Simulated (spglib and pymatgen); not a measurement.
```cif
data_Ba16Ca8O48Pd24
_chemical_formula_sum 'Ba16 Ca8 Pd24 O48'
_space_group_name_H-M_alt 'Fmmm'
_space_group_IT_number 69
_space_group_name_Hall '-F 2 2'
_cell_length_a 8.89965
_cell_length_b 11.60528
_cell_length_c 15.23558
_cell_angle_alpha 90.000
_cell_angle_beta 90.000
_cell_angle_gamma 90.000
loop_
_atom_site_label
_atom_site_type_symbol
_atom_site_symmetry_multiplicity
_atom_site_Wyckoff_symbol
_atom_site_fract_x
_atom_site_fract_y
_atom_site_fract_z
_atom_site_occupancy
Ba1 Ba 8 f 0.25000 0.25000 0.25000 1
Ba2 Ba 8 h 0.00000 0.23298 0.00000 1
Ca1 Ca 8 i 0.00000 0.00000 0.32937 1
Pd1 Pd 16 n 0.15827 0.00000 0.15180 1
Pd2 Pd 8 g 0.32534 0.00000 0.00000 1
O1 O 32 p 0.31272 0.11690 0.10162 1
O2 O 16 m 0.00000 0.11742 0.19531 1
```

Problem. With the formal charges Ba +2, Ca +2, Pd +2, O -2, give the electrostatic site potentials and the Ewald energy per formula unit.

Solution. Ewald energy -240.69 eV per Ba2Ca(PdO2)3 (-23223 kJ/mol). Potentials: Ba (8f) -19.91 V, Ba (8h) -17.23 V, Ca (8i) -19.79 V, Pd (16n) -20.77 V, Pd (8g) -21.12 V, O (32p) 20.15 V, O (16m) 20.24 V (zero of potential: the cell average). This is the point-charge term alone, without repulsion, polarisation or covalency.

Coordinates from mp-17380 of the Materials Project (computed, not measured). Analysis: spglib and pymatgen, 0.01 Å.
